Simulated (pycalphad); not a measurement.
# Effect of Zn content in Al-Sn-Zn

CALPHAD calculation (pycalphad, COST 507 light-alloy database (1999)), 1 atm. These are 1990s assessments: newer ones move some temperatures and phases. Phase fractions are per mole of atoms.

```tsv
alloy	liquidus (K)	first solid	solidus (K)	phases at 475 K
Al-14.67Sn-0.43Zn (at.%)	876	FCC_A1	499	FCC_A1 0.85, BCT_A5 0.15
Al-14.67Sn-0.86Zn (at.%)	875	FCC_A1	495	FCC_A1 0.85, BCT_A5 0.15
Al-14.67Sn-1.73Zn (at.%)	873	FCC_A1	489	FCC_A1 0.85, BCT_A5 0.15
Al-14.67Sn-2.6Zn (at.%)	…	FCC_A1	…	FCC_A1 0.85, BCT_A5 0.15
Al-14.67Sn-5.19Zn (at.%)	863	FCC_A1	471	FCC_A1 0.84, LIQUID 0.11, BCT_A5 0.05
Al-14.67Sn-6.92Zn (at.%)	858	FCC_A1	471	FCC_A1 0.83, LIQUID 0.17
```

**Question.** What belongs in the gaps?

**Answer.** 
- Al-14.67Sn-2.6Zn (at.%), liquidus (K): 870
- Al-14.67Sn-2.6Zn (at.%), solidus (K): 483

FCC_A1 is fcc; BCT_A5 is bct (Sn).
